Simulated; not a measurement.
Reaction 2 R1 → P1 + P2, each structure at its B3LYP-D3(BJ)/def2-TZVP stationary point, reached from a drawn start (curvature not checked).
P1: I4Te (SMILES I[Te](I)(I)I), charge 0, multiplicity 1.
R1, I3Te (SMILES I[Te](I)I) (charge 0, multiplicity 2, Z-matrix in Å and degrees):
```
Te
I 1 2.8074
I 1 2.8077 2 115.10
I 1 2.8085 2 115.25 3 137.96
```
P2: I2Te (SMILES I[Te]I), charge 0, multiplicity 1.

P less R. No zero-point or thermal terms; singlets are restricted closed shells; open shells are unrestricted; no spin–orbit coupling.

Correlated levels freeze the cores. In cc and def2 sets filled d and f shells under p-block atoms count as core.

Codes used: unnamed code (Gaussian orbitals). Each number belongs to the level named beside it. Elements past Kr take the def2 small-core potentials, without spin–orbit coupling.

Total energies in hartree:

```csv
structure,PBE/def2-TZVPP,PBE0/def2-TZVPP,CCSD(T)/def2-TZVPP
P1,-1458.911014,-1459.009391,-1454.488285
R1,-1161.190992,-1161.268085,-1157.651264
P2,-863.474107,-863.537258,-860.834269
```

Q: Work out the reaction energy at each level in kcal/mol (1 hartree = 627.50947 kcal/mol), and say how far PBE/def2-TZVPP lies from CCSD(T)/def2-TZVPP.

A: 
- PBE/def2-TZVPP: (-1458.911014) + (-863.474107) − 2 × (-1161.190992) = -0.003137 hartree = -1.97 kcal/mol
- PBE0/def2-TZVPP: (-1459.009391) + (-863.537258) − 2 × (-1161.268085) = -0.010479 hartree = -6.58 kcal/mol
- CCSD(T)/def2-TZVPP: (-1454.488285) + (-860.834269) − 2 × (-1157.651264) = -0.020026 hartree = -12.57 kcal/mol
PBE/def2-TZVPP less CCSD(T)/def2-TZVPP: 10.60 kcal/mol. CCSD(T)/def2-TZVPP is the level counted from, the highest shown, and no exact or measured value.

The program is a first-principles code.
